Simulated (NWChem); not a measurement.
A series in which one site is exchanged, each optimised at PBE0/def2-SVP with NWChem, gas phase unless a solvent is named. All stand in one matching conformer (torsions within 35°), which need not be the lowest. Some are not confirmed as minima by frequencies. def2 effective core potentials on Cd, Te; no spin-orbit coupling.

A: C[O][Cd][NH2] (CH₅CdNO; site = Cd)
B: CO[Te]N (CH5NOTe; site = Te)
C: C[O][Zn][NH2] (CH$_{5}$NOZn; site = Zn)

| quantity | A | B | C |
|---|---|---|---|
| dipole (D), PBE0/def2-SVP | ___ | 1.64 | 2.36 |
| orbital gap (eV), PBE0/def2-SVP | ___ | 5.12 | 6.23 |
| static polarisability, PBE0/def2-SVPD (bohr³) | ___ | 68.3 | 49.8 |

**Question.** Some entries are withheld; supply them.

**Answer.** 
- dipole (D), PBE0/def2-SVP, A: 2.48
- orbital gap (eV), PBE0/def2-SVP, A: 5.92
- static polarisability, PBE0/def2-SVPD (bohr³), A: 57.8
